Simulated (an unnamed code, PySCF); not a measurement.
Series Al-XY, Y = fluoro, computed as singlets and as triplets. All species are isolated molecules in the gas phase. One relaxed conformer stands for each flexible species; it need not be the lowest. Strings in code marks are SMILES.

Quantity: adiabatic spin-state energy, in kcal/mol. HF references are unrestricted for open shells and restricted for singlets. The restricted reference of `[F][Al-][F]`, `[OH][Al-][F]`, `[F][Al-][SiH3]`, `N#[C][Al-][F]` and `[C-]#[N+][Al-][F]` is unstable towards unrestricted orbitals. Levels without diffuse functions put anions too high.

Level 1: frozen-core CCSD(T)/aug-cc-pVDZ // PBE0-D3(BJ)/def2-TZVPD (unnamed code)
Level 2: PBE-D3(BJ)/def2-TZVPD // PBE0-D3(BJ)/def2-TZVPD (PySCF)
Level 3: B3LYP/6-31G* // PBE0-D3(BJ)/def2-TZVPD (PySCF)
Level 4: M06-2X/6-31G* // PBE0-D3(BJ)/def2-TZVPD (PySCF)

```csv
species,level 1,level 2,level 3,level 4
`N#[C][Al-][F]`: multiplicity 3 minus multiplicity 1,34.8,30.3,36.6,34.9
`[C-]#[N+][Al-][F]`: multiplicity 3 minus multiplicity 1,(withheld),(withheld),45.3,(withheld)
`[F][Al-][SiH3]`: multiplicity 3 minus multiplicity 1,24.9,(withheld),27.9,26.2
`[OH][Al-][F]`: multiplicity 3 minus multiplicity 1,43.7,44.9,50.7,47.9
`[F][Al-][F]`: multiplicity 3 minus multiplicity 1,45.2,47.9,54.2,(withheld)
```

Task: Complete the blanks.

Result: 
- `[C-]#[N+][Al-][F]`: multiplicity 3 minus multiplicity 1, level 1: 42.4
- `[C-]#[N+][Al-][F]`: multiplicity 3 minus multiplicity 1, level 2: 38.6
- `[C-]#[N+][Al-][F]`: multiplicity 3 minus multiplicity 1, level 4: 43.3
- `[F][Al-][SiH3]`: multiplicity 3 minus multiplicity 1, level 2: 22.7
- `[F][Al-][F]`: multiplicity 3 minus multiplicity 1, level 4: 51.3
